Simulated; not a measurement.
Subject: the energy of one form of Ir over another. The value is E(A) − E(B), in meV per atom.

A: Ir (fcc, Fm-3m), 1 atom in the cell, strained: lattice held at the given values; spin state with PBE: run without spin, k-point mesh 21×21×21 on the run's own vectors.
```xyz
1
Lattice="2.7149 0.0000 0.0000 1.3575 2.3512 0.0000 1.3575 0.7837 2.2167" Properties=species:S:1:pos:R:3 pbc="T T T"
Ir     0.0000     0.0000     0.0000
```

B: Ir (bcc, Im-3m), 1 atom in the cell, strained: lattice held at the given values; this is a structure built by hand that this text hasn't matched to a measured one; spin state with PBE: run without spin, k-point mesh 21×21×21 on the run's own vectors.
```
CELL_PARAMETERS angstrom
      2.63912     0.00000     0.00000
     -0.87971     2.48819     0.00000
     -0.87971    -1.24409     2.15483
ATOMIC_POSITIONS crystal
  Ir 0.00000 0.00000 0.00000
```

Computed with an electronic-structure code (plane waves, PAW), its PAW set soft_1, cutoff 420 eV, 500 eV for r2SCAN. The structures are at rest with PBE, within the held lattices; other levels are single points on them. Neutral cells; Fermi-Dirac smearing of at most 0.10 eV in the solids, energies taken to zero width. The lattices are those relaxed with PBE or held as stated, so at other levels the solids can be strained, which adds to the spread. A dispersion term (D3(BJ), or D4 for r2SCAN) was computed beside these levels and is taken off wherever the name lacks it. Static lattices, no vibrational contributions. Spin-orbit coupling is left out. No phonons were computed, so the higher form may be unstable once its symmetry is let go.

Q: Estimate the value that PBE returns for this input.

A: -693 meV/atom for A less B, so Ir (fcc, Fm-3m) (A) lies lower.

Q: What do the other levels give, and how wide is the spread?

A: 
```csv
Method,value (meV/atom),less PBE
r2SCAN,-719,-26
```

The levels span 26 meV/atom, from r2SCAN (-719) to PBE (-693).

The program is a quantum-chemistry and plane-wave code.
